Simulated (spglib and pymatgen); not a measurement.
# Hf6Co23 in Fm-3m

Space group Fm-3m (No. 225); a = 11.3954 Å, b = 11.3954 Å, c = 11.3954 Å, α = 90.00°, β = 90.00°, γ = 90.00°

| atom | site | symmetry | x | y | z |
|---|---|---|---|---|---|
| Hf | 24e | 4m.m | 0.0000 | 0.0000 | 0.2103 |
| Co | 4b | m-3m | 0.5000 | 0.5000 | 0.5000 |
| Co | 24d | m.mm | 0.0000 | 0.2500 | 0.2500 |
| Co | 32f | .3m | 0.3783 | 0.3783 | 0.3783 |
| Co | 32f | .3m | 0.1733 | 0.1733 | 0.1733 |

Decompose the zone-centre vibrations into irreducible representations and say which are IR or Raman active.

Point group m-3m, 29 atoms in the primitive cell, 87 modes. Γ = 3A1g + 3Eg + 3T1g + 5T2g + 3A2u + 3Eu + 10T1u + 5T2u. Acoustic: T1u. IR active: 9T1u. Raman active: 3A1g + 3Eg + 5T2g. Silent: 3T1g + 3A2u + 3Eu + 5T2u. (Labels as in phonopy's character tables, standard setting.)

Coordinates from mp-1192795 of the Materials Project (computed, not measured). Worked out with spglib and pymatgen to 0.01 Å.
